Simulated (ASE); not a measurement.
Total g(r) from a molecular-dynamics run. Calculation: the machine-learned potential CHGNet 0.3.0 run with ASE.

(r (Å), g(r)): (1.02, 0.00); (1.14, 0.00); (1.26, 0.00); (1.38, 0.00); (1.50, 0.00); (1.62, 0.00); (1.74, 0.00); (1.86, 1.07); (1.98, 6.28); (2.10, 0.56); (2.22, 0.00); (2.34, 0.00); (2.46, 0.00); (2.58, 0.00); (2.70, 0.00); (2.82, 0.00); (2.94, 0.01); (3.06, 0.75); (3.18, 5.04); (3.30, 3.03); (3.42, 0.21); (3.54, 0.14); (3.66, 1.66); (3.78, 3.43); (3.90, 1.24); (4.02, 0.08); (4.14, 0.00); (4.26, 0.01); (4.38, 0.23); (4.50, 1.01)

Q: Which system gave this curve?
A. GaN (zinc blende; a metastable form), crystal, 290 K
B. Ta (bcc), crystal, 303 K
C. GaP (zinc blende), crystal, 1292 K (so hot that an open crystal may lose its volatile element)
D. SiO2 (rutile type; stishovite: a high-pressure phase, metastable here), crystal, 297 K

A: A, GaN (zinc blende; a metastable form), crystal, 290 K
